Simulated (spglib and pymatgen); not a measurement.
## SrLaTaMnO6 in Pc

```cif
data_La2Mn2O12Sr2Ta2
_chemical_formula_sum 'Sr2 La2 Ta2 Mn2 O12'
_space_group_name_H-M_alt 'Pc'
_space_group_IT_number 7
_space_group_name_Hall 'P -2yc'
_cell_length_a 5.70962
_cell_length_b 5.86596
_cell_length_c 9.92389
_cell_angle_alpha 90.000
_cell_angle_beta 125.018
_cell_angle_gamma 90.000
loop_
_space_group_symop_operation_xyz
  'x, y, z'
  'x, -y, z+1/2'
loop_
_atom_site_label
_atom_site_type_symbol
_atom_site_symmetry_multiplicity
_atom_site_Wyckoff_symbol
_atom_site_fract_x
_atom_site_fract_y
_atom_site_fract_z
_atom_site_occupancy
Sr1 Sr 2 a 0.49420 0.71160 0.25140 1
La1 La 2 a 0.01580 0.19580 0.25460 1
Ta1 Ta 2 a 0.75120 0.74540 0.00045 1
Mn1 Mn 2 a 0.25260 0.25660 0.00120 1
O1 O 2 a 0.91360 0.21840 0.73850 1
O2 O 2 a 0.50280 0.02080 0.95260 1
O3 O 2 a 0.06600 0.05340 0.53730 1
O4 O 2 a 0.41250 0.43780 0.45170 1
O5 O 2 a 0.97960 0.45780 0.05040 1
O6 O 2 a 0.61140 0.27860 0.26170 1
```

### Question
Do the factor-group analysis of the Γ-point phonons.

### Answer
Point group m, 20 atoms in the primitive cell, 60 modes. Γ = 30A' + 30A''. Acoustic: 2A' + A''. IR active: 28A' + 29A''. Raman active: 28A' + 29A''. Silent: none. (Labels as in phonopy's character tables, standard setting.)

### Question
State what symmetry allows for the dielectric, piezoelectric and elastic tensors.

### Answer
```
Quantity                                                                                                     Value
------------------------  ----------------------------------------------------------------------------------------
Point group                                                                                                      m
Centre of inversion                                                                                             no
Chiral (Sohncke) group                                                                                          no
Spontaneous polarisation                                                                  allowed, components x, z
Dielectric tensor                                                       4 independent; non-zero ε11, ε22, ε33, ε13
Piezoelectric tensor                     10 independent; non-zero d11, d12, d13, d15, d24, d26, d31, d32, d33, d35
Elastic tensor            13 independent; non-zero C11, C12, C13, C15, C22, C23, C25, C33, C35, C44, C46, C55, C66
```

(Cartesian frame: b along y, a along x; Voigt indices.)

Coordinates from mp-684742 of the Materials Project (computed, not measured). Analysis: spglib and pymatgen, 0.01 Å.
